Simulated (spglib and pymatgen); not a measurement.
Space group Pmmm (No. 47); a = 4.071 Å, b = 5.289 Å, c = 9.607 Å, α = β = γ = 90.00°

```
atom  site  symmetry       x       y       z
----  ----  --------  ------  ------  ------
Pr      1e       mmm  0.0000  0.5000  0.0000
Pr      1c       mmm  0.0000  0.0000  0.5000
Al      2r       mm2  0.0000  0.5000  0.3319
Al      2q       mm2  0.0000  0.0000  0.1859
Al      1b       mmm  0.5000  0.0000  0.0000
Cu      1h       mmm  0.5000  0.5000  0.5000
Cu      4v       m..  0.5000  0.2531  0.2481
```

**Question.** List the strongest reflections for Mo Kα radiation (λ = 0.71073 Å).

**Answer.** Simulated powder pattern, Mo Kα, λ = 0.71073 Å (kinematic, ideal powder, no thermal factors, no anomalous dispersion; the 30 strongest lines at most, above 1 %, up to 2θ = 45°):

```tsv
2θ (°)	d (Å)	I/Imax (%)	hkl
8.80	4.633	21	(011)
13.14	3.106	75	(102)
13.35	3.058	100	(111)
14.91	2.739	29	(013)
17.02	2.402	49	(004)
17.65	2.317	78	(022)
17.99	2.273	99	(113)
18.44	2.218	65	(120)
20.11	2.036	46	(200)
24.86	1.651	15	(115)
25.12	1.634	14	(213)
25.20	1.629	30	(124)
25.74	1.595	17	(131)
26.46	1.553	27	(204)
26.88	1.529	46	(222)
27.59	1.490	19	(106)+(214)
28.49	1.444	26	(133)
30.08	1.370	26	(026)
31.18	1.322	12	(040)
31.67	1.302	8.7	(311)
32.69	1.263	10.0	(117)
33.97	1.217	9.6	(142)
33.98	1.216	15	(313)
34.23	1.207	9.8	(320)
35.73	1.158	9.9	(044)
36.45	1.136	27	(226)
37.39	1.109	13	(240)
40.80	1.019	8.7	(333)+(046)
41.34	1.007	12	(244)
42.12	0.989	8.9	(146)
```

The structure is the DFT-relaxed one (GGA, GGA+U or r2SCAN) of Materials Project entry mp-1219946. (spglib and pymatgen; tolerance 0.01 Å.)
